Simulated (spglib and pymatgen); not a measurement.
## YAl3Ni: a form to analyse

Here is the system:

```cif
data_Al12Ni4Y4
_chemical_formula_sum 'Y4 Al12 Ni4'
_space_group_name_H-M_alt 'P 1'
_space_group_IT_number 1
_cell_length_a 8.10956
_cell_length_b 4.02711
_cell_length_c 10.60833
_cell_angle_alpha 90.000
_cell_angle_beta 90.000
_cell_angle_gamma 90.000
loop_
_space_group_symop_operation_xyz
  'x, y, z'
loop_
_atom_site_label
_atom_site_type_symbol
_atom_site_fract_x
_atom_site_fract_y
_atom_site_fract_z
_atom_site_occupancy
Y1 Y 0.68657 0.25000 0.49065 1
Y2 Y 0.31343 0.75000 0.50935 1
Y3 Y 0.81343 0.75000 0.99065 1
Y4 Y 0.18657 0.25000 0.00935 1
Al1 Al 0.94586 0.75000 0.41680 1
Al2 Al 0.05414 0.25000 0.58320 1
Al3 Al 0.55414 0.25000 0.91680 1
Al4 Al 0.44586 0.75000 0.08320 1
Al5 Al 0.11492 0.75000 0.78376 1
Al6 Al 0.88508 0.25000 0.21624 1
Al7 Al 0.38508 0.25000 0.28376 1
Al8 Al 0.61492 0.75000 0.71624 1
Al9 Al 0.85652 0.25000 0.77667 1
Al10 Al 0.14348 0.75000 0.22333 1
Al11 Al 0.64348 0.75000 0.27667 1
Al12 Al 0.35652 0.25000 0.72333 1
Ni1 Ni 0.39310 0.75000 0.85748 1
Ni2 Ni 0.60690 0.25000 0.14252 1
Ni3 Ni 0.10690 0.25000 0.35748 1
Ni4 Ni 0.89310 0.75000 0.64252 1
```

### Question
What is the symmetry of this crystal? Give space group, standard cell and sites.

### Answer
Orthorhombic, point group mmm, Pearson symbol oP20; the primitive cell holds 20 atoms. Sites, in one of the equivalent choices of origin:

Space group Pnma (No. 62); a = 8.110 Å, b = 4.027 Å, c = 10.608 Å, α = β = γ = 90.00°

| atom | site | symmetry | x | y | z |
|---|---|---|---|---|---|
| Y | 4c | .m. | 0.1866 | 0.2500 | 0.0093 |
| Al | 4c | .m. | 0.0541 | 0.2500 | 0.5832 |
| Al | 4c | .m. | 0.3851 | 0.2500 | 0.2838 |
| Al | 4c | .m. | 0.1435 | 0.7500 | 0.2233 |
| Ni | 4c | .m. | 0.1069 | 0.2500 | 0.3575 |

Coordinates from mp-4054 of the Materials Project (computed, not measured). (spglib and pymatgen; tolerance 0.01 Å.)
